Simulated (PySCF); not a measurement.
Stepwise substitution at one centre (Si Br-OH). All species are isolated molecules in the gas phase. One relaxed conformer stands for each flexible species; it need not be the lowest. Strings in code marks are SMILES.

Calculation: PBE-D3(BJ)/def2-TZVP // PBE0-D4/def2-TZVP (PySCF 2.14.0). Excitations are Tamm–Dancoff values on a coarser integration grid. The basis has no diffuse functions, so Rydberg states are missing or too high.

```tsv
species	HOMO (eV)	T1 excitation (TDA) (eV)	HOMO–LUMO gap (eV)	S1 excitation (TDA) (eV)
0 of 4 Br replaced by OH (`Br[Si](Br)(Br)Br`)	-7.40	–	4.89	5.02
1 of 4 Br replaced by OH	?	5.20	5.36	5.52
2 of 4 Br replaced by OH	-7.12	?	5.97	6.15
3 of 4 Br replaced by OH (`O[Si](O)(O)Br`)	?	6.43	6.53	?
4 of 4 Br replaced by OH	-7.33	6.80	6.91	6.99
```

### Question
Complete the blanks.

### Answer

- 1 of 4 Br replaced by OH, HOMO (eV): -7.23
- 2 of 4 Br replaced by OH, T1 excitation (TDA) (eV): 5.80
- 3 of 4 Br replaced by OH (`O[Si](O)(O)Br`), HOMO (eV): -7.16
- 3 of 4 Br replaced by OH (`O[Si](O)(O)Br`), S1 excitation (TDA) (eV): 6.62
